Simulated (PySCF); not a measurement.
Gas-phase reaction: GaH + 2 C₃H₈ → GaH(CH₃)₂ + C₄H₁₀ (n-butane)

Computed with PySCF and rigid-rotor harmonic-oscillator thermochemistry at 1 bar. S°(298 K) at PBE0/def2-TZVP differs from the NASA 1993 table for C₄H₁₀ (n-butane) (-9 J/mol/K); whether the harmonic model or the table's entry is off was not settled. † marks an energy on the PBE0/def2-TZVP geometry and frequencies; other levels use their own. MP2 freezes the core. All species are closed-shell singlets. Ga: all electrons, no relativistic terms. Methyl groups turn as free rotors in GaH(CH₃)₂. GaH, GaH(CH₃)₂: computed as isolated molecules; such fragments, hydroxides, amides, oligomers or adducts are transient or little studied in the gas. MP2 isn't extrapolated to the basis-set limit; its ΔH°(298 K) is -103.9 kJ in def2-SVP and -127.3 kJ in def2-TZVPP. The harmonic model lacks anharmonicity and excited electronic states, which grow with temperature; levels with a mode under 35 cm⁻¹ are left out. Internal rotation in C₃H₈, C₄H₁₀ (n-butane) is treated as a harmonic vibration of one conformer, which makes the entropy rough.

```csv
level,"ΔE electronic, kJ","ΔH°(298 K), kJ","ΔS°(298 K), J/K","ΔG°(2000 K), kJ"
BLYP/def2-TZVP†,-52,-58,-116,156
M06-2X/def2-TZVP†,-92,-98,-116,117
MP2/def2-TZVPP†,-122,-127,-116,87
PBE/def2-TZVP†,-83,-89,-116,125
PBE0/def2-TZVP,-90,-96,-116,119
ωB97M-V/def2-TZVP†,-87,-93,-116,121
ωB97X-V/def2-TZVP†,-98,-104,-116,110
```
ΔH° is lowest at MP2/def2-TZVPP† and highest at BLYP/def2-TZVP†. No reference value is set beside these.
